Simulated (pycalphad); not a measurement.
All values are pycalphad results on the COST 507 light-alloy database (1999) (1 atm), not direct measurements. The data set is of 1999 and partly superseded. Phase fractions are per mole of atoms.

Problem. Give the equilibrium state of Al-7.05Cu (at.%) at 227 °C.

Solution. fcc, fraction 0.790, with 0.07 Cu at.%; ALCU_THETA, fraction 0.210, with 33.3 Cu at.%.

Problem. Give the equilibrium state of Al-7.05Cu (at.%) at 602 °C.

Solution. liquid, fraction 0.694, with 9.7 Cu at.%; fcc, fraction 0.306, with 1.0 Cu at.%.

Database names, with the compositions (at.%) that they take in these runs: ALCU_THETA: Al 67 Cu 32.
